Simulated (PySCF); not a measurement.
Gas-phase reaction: 3 ethylsilane + H₂SiO ⇌ 4 SiH₄ + CH₃OCH₃ + 2 C₂H₂ (acetylene)

Method: PySCF energies (xtb for GFN2) plus ideal-gas RRHO corrections (1 bar). † marks an energy on the PBE0/def2-TZVP geometry and frequencies; other levels use their own. 6-31G* has spherical d functions here. All species are closed-shell singlets. B3LYP is the form with VWN-RPA correlation. H₂SiO: computed as isolated molecules; such fragments, hydroxides, amides, oligomers or adducts are transient or little studied in the gas.

| level | ΔH°(298 K), kJ |
|---|---|
| B3LYP/6-31G* | 588 |
| BLYP/def2-TZVP† | (withheld) |
| GFN2-xTB | (withheld) |
| HF/6-31G* | (withheld) |
| M06-2X/def2-TZVP† | (withheld) |
| PBE0/def2-QZVP† | 648 |
| PBE0/def2-SVP† | 648 |
| ωB97X-V/def2-TZVP† | 630 |

Task: Complete the blanks.

Result: 
- BLYP/def2-TZVP†, ΔH°(298 K), kJ: 518
- GFN2-xTB, ΔH°(298 K), kJ: 597
- HF/6-31G*, ΔH°(298 K), kJ: 521
- M06-2X/def2-TZVP†, ΔH°(298 K), kJ: 601
